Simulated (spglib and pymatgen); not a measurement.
Total pair distribution g(r) of the ideal crystal, all pairs weighted alike, broadened by a Gaussian of σ = 0.08 Å:

(r (Å), g(r)): (1.6, 0.00); (1.7, 0.01); (1.8, 0.34); (1.9, 1.92); (2.0, 2.60); (2.1, 0.86); (2.2, 0.07); (2.3, 0.00); (2.4, 0.06); (2.5, 0.30); (2.6, 0.52); (2.7, 1.83); (2.8, 3.45); (2.9, 2.58); (3.0, 1.75); (3.1, 1.13); (3.2, 0.92); (3.3, 0.68); (3.4, 0.20); (3.5, 0.70); (3.6, 1.40); (3.7, 0.66); (3.8, 0.36); (3.9, 0.85); (4.0, 1.10); (4.1, 0.51); (4.2, 0.21); (4.3, 0.57); (4.4, 1.23); (4.5, 1.27); (4.6, 0.65); (4.7, 0.71); (4.8, 1.19); (4.9, 2.32); (5.0, 2.58); (5.1, 1.46); (5.2, 0.83); (5.3, 0.57); (5.4, 0.40); (5.5, 0.57); (5.6, 0.97); (5.7, 0.45); (5.8, 0.20); (5.9, 1.01); (6.0, 1.71)

Question: Pick the candidate that matches the pair distribution.
A. Ba2CuWO6, I4/m (No. 87), a = b = 5.6131 Å, c = 9.0028 Å, α = β = γ = 90.00°
B. NdCu(WO4)2, P1 (No. 1), a = 5.1492 Å, b = 6.0995 Å, c = 6.3234 Å, α = 108.43°, β = 92.55°, γ = 112.16°
C. CuWO3F2, P2₁/m (No. 11), a = 3.7848 Å, b = 9.8115 Å, c = 5.2848 Å, α = γ = 90.00°, β = 105.73°

Answer: A, Ba2CuWO6, I4/m (No. 87), a = b = 5.6131 Å, c = 9.0028 Å, α = β = γ = 90.00°

Other candidates: NdCu(WO4)2, DFT-relaxed, Materials Project mp-1179980; CuWO3F2, DFT-relaxed, Materials Project mp-555219.

The structure is the DFT-relaxed one (GGA, GGA+U or r2SCAN) of Materials Project entry mp-505618. Worked out with spglib and pymatgen to 0.01 Å.
